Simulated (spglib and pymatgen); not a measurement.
CrI2 in Cmc2₁

```cif
data_Cr4I8
_chemical_formula_sum 'Cr4 I8'
_space_group_name_H-M_alt 'Cmc21'
_space_group_IT_number 36
_space_group_name_Hall 'C 2c -2'
_cell_length_a 3.95116
_cell_length_b 8.04187
_cell_length_c 14.65747
_cell_angle_alpha 90.000
_cell_angle_beta 90.000
_cell_angle_gamma 90.000
loop_
_atom_site_label
_atom_site_type_symbol
_atom_site_symmetry_multiplicity
_atom_site_Wyckoff_symbol
_atom_site_fract_x
_atom_site_fract_y
_atom_site_fract_z
_atom_site_occupancy
Cr1 Cr 4 a 0.00000 0.20465 0.12359 1
I1 I 4 a 0.00000 0.20890 0.74341 1
I2 I 4 a 0.00000 0.58681 0.01201 1
```

Do the factor-group analysis of the Γ-point phonons.

Point group mm2, 6 atoms in the primitive cell, 18 modes. Γ = 6A1 + 3A2 + 3B1 + 6B2. Acoustic: A1 + B1 + B2. IR active: 5A1 + 2B1 + 5B2. Raman active: 5A1 + 3A2 + 2B1 + 5B2. Silent: none. (Labels as in phonopy's character tables, standard setting.)

Structure: Materials Project mp-567687, relaxed with DFT. (spglib and pymatgen; tolerance 0.01 Å.)
